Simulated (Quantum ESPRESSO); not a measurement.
Output of a Quantum ESPRESSO run (abridged):

```
     Message from routine setup:
     using ibrav=0 with symmetry is DISCOURAGED, use correct ibrav instead
     G-vector sticks info
     --------------------
     sticks:   dense  smooth     PW     G-vecs:    dense   smooth      PW
     Sum         871     703    211                17153    12339    2109

     bravais-lattice index     =            0
     lattice parameter (alat)  =       7.9935  a.u.
     unit-cell volume          =     361.1605 (a.u.)^3
     number of atoms/cell      =            2
     number of atomic types    =            2
     number of electrons       =        18.00
     number of Kohn-Sham states=           13
     kinetic-energy cutoff     =      40.0000  Ry
     charge density cutoff     =     200.0000  Ry
     scf convergence threshold =      1.0E-10
     mixing beta               =       0.7000
     number of iterations used =            8  plain     mixing
     Exchange-correlation= SLA  PW   PBE  PBE
                           (   1   4   3   4   0   0   0)

     crystal axes: (cart. coord. in units of alat)
               a(1) = (   0.000000   0.707107   0.707107 )
               a(2) = (   0.707107   0.000000   0.707107 )
               a(3) = (   0.707107   0.707107   0.000000 )

     reciprocal axes: (cart. coord. in units 2 pi/alat)
               b(1) = ( -0.707107  0.707107  0.707107 )
               b(2) = (  0.707107 -0.707107  0.707107 )
               b(3) = (  0.707107  0.707107 -0.707107 )

     ./hg_pbe_v1.uspp.F.UPF
     Pseudo is Ultrasoft + core correction, Zval = 12.0
     Using radial grid of  985 points,  6 beta functions with:
     Q(r) pseudized with  8 coefficients,  rinner =    2.000   2.000   2.000
                                                       2.000   2.000

     ./se_pbe_v1.uspp.F.UPF
     Pseudo is Ultrasoft + core correction, Zval =  6.0
     Using radial grid of  877 points,  6 beta functions with:
     Q(r) pseudized with  8 coefficients,  rinner =    1.300   1.300   1.300
                                                       1.300   1.300

     atomic species   valence    mass     pseudopotential
     Hg               12.00   200.59200     Hg( 1.00)
     Se                6.00    78.97100     Se( 1.00)

     24 Sym. Ops. (no inversion) found

   Cartesian axes

     site n.     atom                  positions (alat units)
         1        Hg     tau(   1) = (   0.0000000   0.0000000   0.0000000  )
         2        Se     tau(   2) = (   0.3535534   0.3535534   0.3535534  )

   Crystallographic axes

     site n.     atom                  positions (cryst. coord.)
         1        Hg     tau(   1) = (  0.0000000  0.0000000  0.0000000  )
         2        Se     tau(   2) = (  0.2500000  0.2500000  0.2500000  )

     number of k points=    29  Fermi-Dirac smearing, width (Ry)=  0.0015
                       cart. coord. in units 2pi/alat
        k(    1) = (   0.0000000   0.0000000   0.0000000), wk =   0.0039062
        k(    2) = (   0.0883883   0.0883883  -0.0883883), wk =   0.0312500
        k(    3) = (   0.1767767   0.1767767  -0.1767767), wk =   0.0312500
   [... 26 lines left out ...]

     Dense  grid:    17153 G-vectors     FFT dimensions: (  36,  36,  36)

     Smooth grid:    12339 G-vectors     FFT dimensions: (  36,  36,  36)

     Initial potential from superposition of free atoms

     starting charge      17.9999, renormalised to      18.0000

     Self-consistent Calculation

     iteration #  1     ecut=    40.00 Ry     beta= 0.70
     Davidson diagonalization with overlap

---- Real-time Memory Report at c_bands before calling an iterative solver
            98 MiB given to the printing process from OS
            26 MiB allocation reported by mallinfo(arena+hblkhd)
------------------
     ethr =  1.00E-02,  avg # of iterations =  4.0

     Threshold (ethr) on eigenvalues was too large:
     Diagonalizing with lowered threshold

     Davidson diagonalization with overlap

---- Real-time Memory Report at c_bands before calling an iterative solver
           110 MiB given to the printing process from OS
            30 MiB allocation reported by mallinfo(arena+hblkhd)
------------------
     ethr =  3.81E-04,  avg # of iterations =  1.8

     total energy              =    -151.36800846 Ry
     estimated scf accuracy    <       0.07012420 Ry

     iteration #  2     ecut=    40.00 Ry     beta= 0.70
     Davidson diagonalization with overlap

---- Real-time Memory Report at c_bands before calling an iterative solver
           113 MiB given to the printing process from OS
            33 MiB allocation reported by mallinfo(arena+hblkhd)
------------------
     ethr =  3.90E-04,  avg # of iterations =  2.4

     total energy              =    -151.38502900 Ry
     estimated scf accuracy    <       0.04968655 Ry

     iteration #  3     ecut=    40.00 Ry     beta= 0.70
     Davidson diagonalization with overlap

---- Real-time Memory Report at c_bands before calling an iterative solver
           113 MiB given to the printing process from OS
            33 MiB allocation reported by mallinfo(arena+hblkhd)
------------------
     ethr =  2.76E-04,  avg # of iterations =  2.0

     total energy              =    -151.39654820 Ry
     estimated scf accuracy    <       0.00095071 Ry

   [... 4 blocks of this kind left out ...]

     iteration #  8     ecut=    40.00 Ry     beta= 0.70
     Davidson diagonalization with overlap

---- Real-time Memory Report at c_bands before calling an iterative solver
           115 MiB given to the printing process from OS
            35 MiB allocation reported by mallinfo(arena+hblkhd)
------------------
     ethr =  1.83E-11,  avg # of iterations =  4.0

     total energy              =    -151.39678463 Ry
     estimated scf accuracy    <          3.1E-10 Ry

     iteration #  9     ecut=    40.00 Ry     beta= 0.70
     Davidson diagonalization with overlap

---- Real-time Memory Report at c_bands before calling an iterative solver
           115 MiB given to the printing process from OS
            36 MiB allocation reported by mallinfo(arena+hblkhd)
------------------
     ethr =  1.72E-12,  avg # of iterations =  4.1

     End of self-consistent calculation

          k = 0.0000 0.0000 0.0000 (  1471 PWs)   bands (ev):

    -6.7341  -0.3800  -0.3800  -0.3800   0.4582   0.4582   6.2115   7.1446
     7.1446   7.1446  12.5490  12.5490  12.5490

     occupation numbers
     1.0000   1.0000   1.0000   1.0000   1.0000   1.0000   1.0000   0.6670
     0.6670   0.6670   0.0000   0.0000   0.0000

          k = 0.0884 0.0884-0.0884 (  1522 PWs)   bands (ev):

    -6.6591  -0.3542  -0.3461  -0.3461   0.4553   0.4553   5.2505   6.9662
     6.9662   7.7613  12.2201  12.7828  12.7828

     occupation numbers
     1.0000   1.0000   1.0000   1.0000   1.0000   1.0000   1.0000   0.9999
     0.9999   0.0000   0.0000   0.0000   0.0000

   [... 27 blocks of this kind left out ...]

     the Fermi energy is     7.1585 ev

!    total energy              =    -151.39678463 Ry
     estimated scf accuracy    <          6.7E-11 Ry
     smearing contrib. (-TS)   =      -0.00001103 Ry
     internal energy E=F+TS    =    -151.39677360 Ry

     The total energy is F=E-TS. E is the sum of the following terms:
     one-electron contribution =     -25.96855932 Ry
     hartree contribution      =      26.64130818 Ry
     xc contribution           =     -68.85049320 Ry
     ewald contribution        =     -83.21902926 Ry

     convergence has been achieved in   9 iterations

     Forces acting on atoms (cartesian axes, Ry/au):

     atom    1 type  1   force =    -0.00000000    0.00000000   -0.00000000
     atom    2 type  2   force =     0.00000000   -0.00000000    0.00000000

     Total force =     0.000000     Total SCF correction =     0.000000

          total   stress  (Ry/bohr**3)                   (kbar)     P=       83.98
   0.00057090   0.00000000  -0.00000000           83.98        0.00       -0.00
   0.00000000   0.00057090   0.00000000            0.00       83.98        0.00
   0.00000000   0.00000000   0.00057090            0.00        0.00       83.98

   JOB DONE.
```

**Question.** What input produced this log?

**Answer.** Other spellings and defaults could give the same log, and not every line can be read from it. The input that was run (DFT, PBE, plane waves, GBRV 1.5 ultrasoft (PBE) pseudopotentials):

```fortran
&control
    calculation = 'scf'
    prefix = 'hgse'
    outdir = './tmp/'
    pseudo_dir = './'
    verbosity = 'high'
    tprnfor = .true.
    tstress = .true.
/
&system
    ibrav = 0
    nat = 2
    ntyp = 2
    ecutwfc = 40
    ecutrho = 200
    occupations = 'smearing'
    smearing = 'fermi-dirac'
    degauss = 0.00147
/
&electrons
    conv_thr = 1.0d-10
/
ATOMIC_SPECIES
Hg   200.5920  hg_pbe_v1.uspp.F.UPF
Se    78.9710  se_pbe_v1.uspp.F.UPF
ATOMIC_POSITIONS alat
Hg    0.00000000    0.00000000    0.00000000
Se    0.35355339    0.35355339    0.35355339
K_POINTS automatic
8 8 8  0 0 0
CELL_PARAMETERS bohr
   0.00000000     5.65227666     5.65227666
   5.65227666     0.00000000     5.65227666
   5.65227666     5.65227666     0.00000000
```

The starting cell has typed, rounded lattice constants, without a prior relaxation at this level. Its lattice was rescaled by a random factor within 2.5 % of one. With a pressure of about 8 GPa the cell is away from its equilibrium volume at this level. The run gives no clean gap (levels at the Fermi energy touch, overlap or are partly filled at this smearing), which alone does not show that the compound is a metal.
